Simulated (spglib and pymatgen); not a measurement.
Ca(BH4)2 in P4₂/m

Space group P4₂/m (No. 84); a = b = 6.979 Å, c = 4.362 Å, α = β = γ = 90.00°

| atom | site | symmetry | x | y | z |
|---|---|---|---|---|---|
| Ca | 2d | 2/m.. | 0.5000 | 0.0000 | 0.0000 |
| B | 4j | m.. | 0.2016 | 0.3164 | 0.0000 |
| H | 4j | m.. | 0.3768 | 0.3049 | 0.0000 |
| H | 8k | 1 | 0.1337 | 0.2389 | 0.2269 |
| H | 4j | m.. | 0.1714 | 0.4901 | 0.0000 |

Task: Which tensor components does the point group allow?

Result: 
| Quantity | Value |
|---|---|
| Point group | 4/m |
| Centre of inversion | yes |
| Chiral (Sohncke) group | no |
| Spontaneous polarisation | forbidden |
| Dielectric tensor | 2 independent; non-zero ε11, ε22, ε33 |
| Piezoelectric tensor | all zero |
| Elastic tensor | 7 independent; non-zero C11, C12, C13, C16, C22, C23, C26, C33, C44, C55, C66 |

(Cartesian frame: a along x, b in the xy plane; Voigt indices.)

Coordinates from mp-1181812 of the Materials Project (computed, not measured). (spglib and pymatgen; tolerance 0.01 Å.)
